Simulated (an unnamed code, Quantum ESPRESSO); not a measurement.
One structure in several programs: Na3BrO (P1, 5 atoms in the cell)

Self-consistent single point.

```xyz
5
Lattice="4.5331 0.0000 0.0000 0.0000 4.5331 0.0000 0.0000 0.0000 4.5331" Properties=species:S:1:pos:R:3 pbc="T T T"
Na    -0.0417     2.3166     2.2173
Na     2.2724     0.0198     2.2440
Na     2.3649     2.2403    -0.0810
Br    -0.0770    -0.0538    -0.0023
O      2.2811     2.2769     2.4216
```

Shared settings, as the unnamed code writes them: kpoints.mp_grid.grid = 4 4 4; scf.occupations.method = fermi_dirac; scf.occupations.width = 0.05 eV. Potentials and cutoffs stand in the table.

```
code                                                            model  pressure (GPa)  largest force (eV/Å)  gap on the mesh (eV)  cutoff
----------------  ---------------------------------------------------  --------------  --------------------  --------------------  ------
unnamed                           LDA (PW92), PAW files made with PBE           -1.28                 1.438                 1.838  420 eV
Quantum ESPRESSO  LDA (PZ), GBRV 1.5 ultrasoft (LDA) pseudopotentials           -0.83                 1.510                 1.836   40 Ry
```

Size of the force on each atom (eV/Å): Sizes of forces hide their directions.

```json
[
 {"code": "unnamed code", "Na1": "0.356", "Na2": "0.112", "Na3": "1.167", "Br4": "0.156", "O5": "1.438"},
 {"code": "Quantum ESPRESSO", "Na1": "0.372", "Na2": "0.111", "Na3": "1.249", "Br4": "0.159", "O5": "1.510"}
]
```

Gaps are read on the mesh.

The spread over the programs that give each value: pressure within 0.45 GPa; largest force within 0.072 eV/Å; gap on the mesh within 0.002 eV.

The unnamed code's pressure is given at a fixed set of plane waves, as the other plane-wave codes print theirs; with its correction for the finite basis it is -1.17 GPa. The same LDA comes in different parametrisations, which differ slightly.

The starting cell comes from a database of computed structures (which also holds hypothetical and non-ambient phases and stackings), without a prior relaxation at this level. Its atoms were displaced at random from the sites of space group no. 221.

Keys are those of the unnamed code.
